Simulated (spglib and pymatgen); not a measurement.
Space group Ibam (No. 72); a = 10.0960 Å, b = 12.0155 Å, c = 6.0513 Å, α = β = γ = 90.00°

| atom | site | symmetry | x | y | z |
|---|---|---|---|---|---|
| Nd | 8j | ..m | 0.2694 | 0.1324 | 0.0000 |
| Ge | 4b | 222 | 0.0000 | 0.5000 | 0.2500 |
| Ge | 8j | ..m | 0.3411 | 0.3996 | 0.0000 |
| Ge | 8g | .2. | 0.0000 | 0.2233 | 0.2500 |
| Rh | 4a | 222 | 0.0000 | 0.0000 | 0.2500 |
| Rh | 8j | ..m | 0.1069 | 0.3592 | 0.0000 |

### Question
Expand the sites to the full conventional cell.

### Answer
40 atoms, in fractional coordinates:

| atom | x | y | z |
|---|---|---|---|
| Nd | 0.2306 | 0.3676 | 0.5000 |
| Nd | 0.2306 | 0.6324 | 0.0000 |
| Nd | 0.2694 | 0.1324 | 0.0000 |
| Nd | 0.2694 | 0.8676 | 0.5000 |
| Nd | 0.7306 | 0.1324 | 0.5000 |
| Nd | 0.7306 | 0.8676 | 0.0000 |
| Nd | 0.7694 | 0.3676 | 0.0000 |
| Nd | 0.7694 | 0.6324 | 0.5000 |
| Ge | 0.0000 | 0.5000 | 0.2500 |
| Ge | 0.0000 | 0.5000 | 0.7500 |
| Ge | 0.5000 | 0.0000 | 0.2500 |
| Ge | 0.5000 | 0.0000 | 0.7500 |
| Ge | 0.1589 | 0.1004 | 0.5000 |
| Ge | 0.1589 | 0.8996 | 0.0000 |
| Ge | 0.3411 | 0.3996 | 0.0000 |
| Ge | 0.3411 | 0.6004 | 0.5000 |
| Ge | 0.6589 | 0.3996 | 0.5000 |
| Ge | 0.6589 | 0.6004 | 0.0000 |
| Ge | 0.8411 | 0.1004 | 0.0000 |
| Ge | 0.8411 | 0.8996 | 0.5000 |
| Ge | 0.0000 | 0.2233 | 0.2500 |
| Ge | 0.0000 | 0.2233 | 0.7500 |
| Ge | 0.0000 | 0.7767 | 0.2500 |
| Ge | 0.0000 | 0.7767 | 0.7500 |
| Ge | 0.5000 | 0.2767 | 0.2500 |
| Ge | 0.5000 | 0.2767 | 0.7500 |
| Ge | 0.5000 | 0.7233 | 0.2500 |
| Ge | 0.5000 | 0.7233 | 0.7500 |
| Rh | 0.0000 | 0.0000 | 0.2500 |
| Rh | 0.0000 | 0.0000 | 0.7500 |
| Rh | 0.5000 | 0.5000 | 0.2500 |
| Rh | 0.5000 | 0.5000 | 0.7500 |
| Rh | 0.1069 | 0.3592 | 0.0000 |
| Rh | 0.1069 | 0.6408 | 0.5000 |
| Rh | 0.3931 | 0.1408 | 0.5000 |
| Rh | 0.3931 | 0.8592 | 0.0000 |
| Rh | 0.6069 | 0.1408 | 0.0000 |
| Rh | 0.6069 | 0.8592 | 0.5000 |
| Rh | 0.8931 | 0.3592 | 0.5000 |
| Rh | 0.8931 | 0.6408 | 0.0000 |

Structure: Materials Project mp-18678, relaxed with DFT. (spglib and pymatgen; tolerance 0.01 Å.)
